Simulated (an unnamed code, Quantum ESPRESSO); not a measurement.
# 2H-WSe2 on 2H-MoS2, AA' stacking: the gap along the path at a withheld member of a series

How the rows were computed: Quantum ESPRESSO 7.5, PBE, GBRV ultrasoft. Cell and atoms are relaxed without a field with a D3(BJ) correction and then held. Sawtooth field with dipole correction, 17 Å of vacuum in the starting cell, Fermi-Dirac smearing of 0.002 Ry; bands along a path at each field. The series steps the field along the normal.

```tsv
field along the normal	gap along the path (eV)
0 V/Å	0.662
0.05 V/Å	0.622
0.1 V/Å	0.582
0.2 V/Å	0.500
0.3 V/Å	0.420
```

**Question.** What is the gap along the path at 0.4 V/Å?

**Fit.** The rows at 0.2 V/Å and 0.3 V/Å give a slope of (0.420 − (0.500))/(0.3 − (0.2)) = −0.8, so a straight line gives 0.340 eV. A parabola through these and the row at 0.1 V/Å gives 0.342 eV.

**The withheld run.** 0.343 eV. The line misses by −0.003 and the parabola by −0.001 eV. Both misses are under 5 % of the step from the nearer row.

**Limits.** Ions are held; semilocal gaps are too small; in strong fields empty levels can belong to the vacuum; one stacking. The layers share one strained lattice. Members without a usable value, or on the other side of zero field or charge, are not listed.

Measured cost of this study's runs, whether or not they are used above (PBE, MoWSe2S2, 6 atoms), all on 4 MPI ranks of Arm Neoverse V2, shared host:

| program | run | k-mesh | cutoff | runs | wall time |
| --- | --- | --- | --- | --- | --- |
| Quantum ESPRESSO's pw.x | SCF | 12×12×1 | 40 Ry | 11 | 1.7 to 3.9 min each |
| Quantum ESPRESSO's pp.x | post-processing | – | – | 11 | 1.3 s each |
| Quantum ESPRESSO's pw.x | bands at fixed density | – | 40 Ry | 11 | 43 to 44 s each |

Each time is that of one step. Some steps read the files of earlier runs, which need not all be listed here.

[Logs are printed without paths, hosts, clocks, repeated set-up lines and the standing remarks that a program may print on its own settings, such as how far it seeks lower states.]
